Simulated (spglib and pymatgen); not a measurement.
# RbCaBr$_{3}$: a form to analyse

```cif
data_Br6Ca2Rb2
_chemical_formula_sum 'Rb2 Ca2 Br6'
_space_group_name_H-M_alt 'Cm'
_space_group_IT_number 8
_space_group_name_Hall 'C -2y'
_cell_length_a 8.12008
_cell_length_b 8.12378
_cell_length_c 5.74043
_cell_angle_alpha 90.000
_cell_angle_beta 90.088
_cell_angle_gamma 90.000
loop_
_atom_site_label
_atom_site_type_symbol
_atom_site_symmetry_multiplicity
_atom_site_Wyckoff_symbol
_atom_site_fract_x
_atom_site_fract_y
_atom_site_fract_z
_atom_site_occupancy
Rb1 Rb 2 a 0.49836 0.50000 0.99810 1
Ca1 Ca 2 a 0.49515 0.00000 0.48301 1
Br1 Br 4 b 0.24703 0.24857 0.48582 1
Br2 Br 2 a 0.00770 0.50000 0.98396 1
```

Compute the powder pattern for neutron radiation (λ = 1.5401 Å).

Simulated powder pattern, neutron, λ = 1.5401 Å (kinematic, ideal powder, no thermal factors, coherent scattering alone; the 30 strongest lines at most, above 1 %, up to 2θ = 90°):

| 2θ (°) | I/Imax (%) | hkl |
|---|---|---|
| 26.85 | 33 | (-2 0 1) |
| 26.86 | 66 | (021) |
| 26.89 | 33 | (201) |
| 31.11 | 100 | (220) |
| 31.13 | 50 | (002) |
| 44.56 | 78 | (-2 2 2)+(040) |
| 44.58 | 26 | (400) |
| 44.61 | 52 | (222) |
| 52.80 | 48 | (-2 4 1)+(-4 2 1) |
| 52.82 | 20 | (241) |
| 52.83 | 19 | (023) |
| 52.84 | 19 | (421) |
| 55.33 | 18 | (-4 0 2) |
| 55.35 | 36 | (042) |
| 55.41 | 18 | (402) |
| 64.87 | 28 | (440) |
| 64.90 | 14 | (004) |
| 71.51 | 25 | (061)+(-2 4 3) |
| 71.57 | 12 | (243) |
| 73.66 | 24 | (-4 4 2) |
| 73.67 | 24 | (260) |
| 73.68 | 24 | (-2 2 4) |
| 73.70 | 23 | (620) |
| 73.73 | 24 | (442) |
| 73.76 | 24 | (224) |
| 82.09 | 52 | (-2 6 2)+(-6 2 2) |
| 82.13 | 21 | (262) |
| 82.15 | 21 | (044) |
| 82.20 | 21 | (622) |
| 88.33 | 25 | (461)+(063) |

The structure is the DFT-relaxed one (GGA, GGA+U or r2SCAN) of Materials Project entry mp-998198. Worked out with spglib and pymatgen to 0.01 Å.
